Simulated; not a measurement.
Input (HF/aug-cc-pV(Q+d)Z):
A basis named .json is the Basis Set Exchange file of that set.

Input for the program:
```yaml
crystal:
  periodic: [false, false, false]
  atoms:
    - {symbol: C, position_ang: [-0.74683774, -0.53630046, -0.36925849]}
    - {symbol: C, position_ang: [0.72524677, -0.23913095, -0.16123619]}
    - {symbol: F, position_ang: [1.08082480, 0.95417159, -0.65747389]}
    - {symbol: F, position_ang: [1.45009288, -1.18144474, -0.80347790]}
    - {symbol: F, position_ang: [1.07505339, -0.27012860, 1.13233755]}
    - {symbol: Cl, position_ang: [-1.78840833, 0.65674822, 0.44347427]}
    - {symbol: H, position_ang: [-0.96299791, -1.52088423, 0.03624024]}
    - {symbol: H, position_ang: [-0.95825438, -0.51463125, -1.43480674]}
basis:
  gaussian:
    orbitals: aug-cc-pV_Q+d_Z.json
hamiltonian:
  xc: hf
```

Output:

```
Functional definition: HF
integrals: 1.23 GiB planned
2004 factors; their error is unknown
mean field: 7.24 GiB planned
mean field evaluation 1: about -22716.0076 eV, gradient 4.2e1 eV
mean field evaluation 2: about -22718.4346 eV, gradient 2.5e1 eV
mean field evaluation 4: about -22719.2812 eV, gradient 9.5e-1 eV
mean field evaluation 8: about -22719.5469 eV, gradient 7.3e-1 eV
mean field -22719.54737697 eV, -834.9279662413 hartree, gradient 2.2e-5 eV, S^2 0.000000; 0 other end points of the search recorded, 0 dependent functions left out
reference -22719.54737697 eV, -834.9279662413 hartree; 29, 29 occupied and 552, 552 virtual orbitals, 2004 factors
Total energy: -22719.54737697 eV, -834.9279662413 hartree
```
